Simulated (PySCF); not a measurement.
Gas-phase reaction: TiF4 + 2 Br2 → TiBr4 + 4 F

Energies from PySCF (xtb for GFN2), thermal terms from the rigid-rotor harmonic-oscillator model, ideal gas at 1 bar. † marks an energy on the PBE0/def2-TZVP geometry and frequencies; other levels use their own. MP2 freezes the core. 6-31G* has spherical d functions here. Open shells (unrestricted): F (multiplicity 2, electronic degeneracy 6); the rest are closed-shell singlets. GFN2 has no spin-polarisation term. Spin-orbit splitting is ignored; it lowers the true energy and changes the entropy of F. B3LYP is the form with VWN-RPA correlation. Br: all electrons, no relativistic terms. MP2 isn't extrapolated to the basis-set limit; its ΔH°(298 K) is 1185.5 kJ in def2-SVP and 1241.8 kJ in def2-TZVPP. The harmonic model lacks anharmonicity and excited electronic states, which grow with temperature; levels with a mode under 35 cm⁻¹ are left out. Soft modes under 120 cm⁻¹ make the harmonic entropy rough for TiBr4.

```csv
level,"ΔE electronic, kJ","ΔH°(298 K), kJ","ΔS°(298 K), J/K","ΔG°(1600 K), kJ"
B3LYP/6-31G*,1336,1329,244,912
GFN2-xTB,1559,1555,247,1139
HF/def2-TZVP†,782,775,245,358
MP2/def2-TZVPP†,1249,1242,245,824
PBE/def2-TZVP†,1377,1370,245,952
PBE0/def2-TZVP,1256,1249,245,831
r2SCAN/def2-TZVP†,1270,1263,245,845
LDA/def2-TZVP†,1603,1596,245,1179
ωB97M-V/def2-TZVP†,1295,1288,245,871
```
ΔH° is lowest at HF/def2-TZVP† and highest at LDA/def2-TZVP†. No reference value is set beside these.
